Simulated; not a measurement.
In doubt: masses and optical values from hybrid runs of this build are listed as unsure, which bears on the screening that GW takes from such a start.

Rows from a G0W0 calculation on Selenium (P3_121, 3 atoms a cell) (G0W0 on HSE06, plane waves, PAW; PAW set soft_1; 6×6×4 mesh, 185 empty bands, screening to 100 eV, PAW set soft_1 files), in eV. Spin-orbit coupling is left out.

```csv
row,k,band,start,Σx,Σc at the solution,Vxc
A,"(0.333, 0.333, -0.500)",c2,9.643,-10.364,-3.905,-14.469
B,"(0.000, -0.500, -0.500)",v1,6.067,-17.497,1.232,-16.134
C,"(0.333, 0.333, -0.500)",v1,5.781,-17.605,1.417,-16.054
D,"(0.000, -0.500, -0.500)",c2,9.550,-10.220,-3.728,-14.089
E,"(0.333, 0.333, -0.500)",c1,7.846,-10.921,-3.447,-14.598
F,"(0.000, -0.500, -0.500)",c1,8.473,-11.301,-3.582,-15.114
```

Question: Work out each quasiparticle level and how far it moved.

The quasiparticle equation reads E = start + Σx + Σc(E) − Vxc.

```csv
row,E (eV),shift (eV)
A,9.842,+0.200
B,5.936,−0.131
C,5.647,−0.134
D,9.690,+0.141
E,8.076,+0.230
F,8.704,+0.231
```

The gap over the computed points goes from 1.78 eV to 2.14 eV.

Limits: not at the basis limit; no spin-orbit coupling.

Measured cost: 69 s on 1 × NVIDIA H100 80GB HBM3 (shared by up to 6 runs) with 3 threads of AMD EPYC 7R13 (Zen 3), shared host (G0W0, HSE06, Se, 3 atoms, k-mesh 6×6×4, cutoff 420 eV, 185 empty bands, screening cutoff 100 eV, contour deformation).

[Paths, hosts, dates, memory and timing lines, banners, echoed tables and standing remarks are left out of the program output.]

[Logs are printed without paths, hosts, clocks, repeated set-up lines and the standing remarks that a program may print on its own settings, such as how far it seeks lower states.]

[Runs of the session that timed out or met a known fault of the program may be left out.]

[Cells called generated may have been cut or substituted from an entry of the Crystallography Open Database or the Materials Project.]

[Hosts, paths, dates, database ids (printed as entryN), source tags and the programs' standing remarks are cut or masked in the printed files.]
